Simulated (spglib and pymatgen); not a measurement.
## Sm2CuAs3O: one structure

```cif
data_As12Cu4O4Sm8
_chemical_formula_sum 'Sm8 Cu4 As12 O4'
_space_group_name_H-M_alt 'Pnma'
_space_group_IT_number 62
_space_group_name_Hall '-P 2ac 2n'
_cell_length_a 34.82254
_cell_length_b 3.99138
_cell_length_c 3.99957
_cell_angle_alpha 90.000
_cell_angle_beta 90.000
_cell_angle_gamma 90.000
loop_
_atom_site_label
_atom_site_type_symbol
_atom_site_symmetry_multiplicity
_atom_site_Wyckoff_symbol
_atom_site_fract_x
_atom_site_fract_y
_atom_site_fract_z
_atom_site_occupancy
Sm1 Sm 4 c 0.03312 0.25000 0.24877 1
Sm2 Sm 4 c 0.32418 0.25000 0.19203 1
Cu1 Cu 4 c 0.25004 0.25000 0.69162 1
As1 As 4 c 0.10702 0.75000 0.16901 1
As2 As 4 c 0.10590 0.25000 0.74871 1
As3 As 4 c 0.20548 0.25000 0.19095 1
O1 O 4 c 0.00014 0.75000 0.25130 1
```

### Question
Compute the powder pattern for Cu Kα radiation (λ = 1.54184 Å).

### Answer
Simulated powder pattern, Cu Kα, λ = 1.54184 Å (kinematic, ideal powder, no thermal factors, no anomalous dispersion; the 30 strongest lines at most, above 1 %, up to 2θ = 90°):

```csv
2θ (°),I/Imax (%),hkl
5.08,21,(200)
24.49,35,(401)
24.54,40,(410)
27.08,28,(601)
27.11,27,(610)
31.67,11,(011)
33.34,21,(411)
34.14,45,(10 0 1)
34.17,46,(10 1 0)
35.33,100,(611)
36.11,43,(14 0 0)
36.58,14,(711)
37.97,89,(811)
44.77,8.9,(12 1 1)
45.35,29,(002)
45.43,12,(102)
45.45,43,(020)
52.23,10,(412)
52.30,9.1,(421)
52.55,10,(18 0 1)
52.57,13,(18 1 0)
57.98,16,(10 1 2)
58.05,19,(10 2 1)
59.29,14,(14 0 2)
59.37,20,(14 2 0)
62.68,20,(20 1 1)
66.15,18,(022)
77.36,10,(631)
77.75,13,(14 2 2)
78.96,9.8,(831)
```

Coordinates from mp-1005792 of the Materials Project (computed, not measured). Analysis: spglib and pymatgen, 0.01 Å.
